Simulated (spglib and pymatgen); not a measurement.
Space group Pm-3m (No. 221); a = b = c = 4.0240 Å, α = β = γ = 90.00°

| atom | site | symmetry | x | y | z |
|---|---|---|---|---|---|
| Nb | 1a | m-3m | 0.0000 | 0.0000 | 0.0000 |
| Ag | 1b | m-3m | 0.5000 | 0.5000 | 0.5000 |
| O | 3d | 4/mm.m | 0.0000 | 0.0000 | 0.5000 |

**Question.** Generate every atomic position in the conventional cell.

**Answer.** 5 atoms, in fractional coordinates:

| atom | x | y | z |
|---|---|---|---|
| Nb | 0.0000 | 0.0000 | 0.0000 |
| Ag | 0.5000 | 0.5000 | 0.5000 |
| O | 0.0000 | 0.0000 | 0.5000 |
| O | 0.0000 | 0.5000 | 0.0000 |
| O | 0.5000 | 0.0000 | 0.0000 |

Coordinates from mp-12725 of the Materials Project (computed, not measured). (spglib and pymatgen; tolerance 0.01 Å.)
